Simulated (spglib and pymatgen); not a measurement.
# CeIr2 in Fd-3m

Space group Fd-3m, origin choice 1 (No. 227); a = 7.595 Å, b = 7.595 Å, c = 7.595 Å, α = 90.00°, β = 90.00°, γ = 90.00°

```json
[
 {"atom": "Ce", "site": "8a", "symmetry": "-43m", "x": "0.0000", "y": "0.0000", "z": "0.0000"},
 {"atom": "Ir", "site": "16d", "symmetry": ".-3m", "x": "0.6250", "y": "0.6250", "z": "0.6250"}
]
```

All Ir atoms are moved by 0.15 Å along [100], the rest is kept.

Problem. What space group results, and how do the sites split?

Solution. Tetragonal, point group 4mm (order 8, from 48), Pearson symbol tI12. Geometry alone; nothing is said of energy. Sites in one of the equivalent settings:

Space group I4₁md (No. 109); a = b = 5.370 Å, c = 7.595 Å, α = β = γ = 90.00°

```csv
atom,site,symmetry,x,y,z
Ce,4a,2mm.,0.0000,0.5000,0.0000
Ir,8b,.m.,0.2500,0.0000,0.1448
```

Coordinates from mp-582 of the Materials Project (computed, not measured). (spglib and pymatgen; tolerance 0.01 Å.)
